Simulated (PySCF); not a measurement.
Gas-phase reaction: SnH2F2 + SnF3 + F → 2 SnHF3

Energies from PySCF, thermal terms from the rigid-rotor harmonic-oscillator model, ideal gas at 1 bar. † marks an energy on the PBE0/def2-TZVP geometry and frequencies. MP2 and CCSD(T) freeze the core. Open shells (unrestricted): SnF3 (multiplicity 2), F (multiplicity 2, electronic degeneracy 6); the rest are closed-shell singlets. Spin-orbit splitting is ignored; it lowers the true energy and changes the entropy of F. B3LYP is the form with VWN-RPA correlation. Sn: scalar-relativistic def2 core potential, no spin-orbit coupling. SnH2F2, SnF3, SnHF3: computed as isolated molecules; such fragments, hydroxides, amides, oligomers or adducts are transient or little studied in the gas. MP2 isn't extrapolated to the basis-set limit; its ΔH°(298 K) is -474.5 kJ in def2-SVP and -501.1 kJ in def2-TZVPP. CCSD(T) isn't extrapolated to the basis-set limit; its ΔH°(298 K) is -443.3 kJ in def2-SVP and -471.1 kJ in def2-TZVPP. The harmonic model lacks anharmonicity and excited electronic states, which grow with temperature; levels with a mode under 35 cm⁻¹ are left out.

| level | ΔE electronic, kJ | ΔH°(298 K), kJ | ΔS°(298 K), J/K | ΔG°(1400 K), kJ |
|---|---|---|---|---|
| B3LYP/def2-TZVP† | -452 | -448 | -144 | -248 |
| BLYP/def2-TZVP† | -452 | -448 | -144 | -248 |
| CCSD(T)/def2-TZVPP† | -475 | -471 | -144 | -271 |
| MP2/def2-TZVPP† | -505 | -501 | -144 | -301 |
| PBE/def2-TZVP† | -471 | -467 | -144 | -267 |
| PBE0/def2-QZVP† | -462 | -458 | -144 | -258 |
| LDA/def2-TZVP† | -551 | -547 | -144 | -347 |
| ωB97M-V/def2-TZVP† | -474 | -470 | -144 | -271 |
| ωB97X-V/def2-TZVP† | -481 | -477 | -144 | -277 |
ΔH° is lowest at LDA/def2-TZVP† and highest at BLYP/def2-TZVP†. No reference value is set beside these.
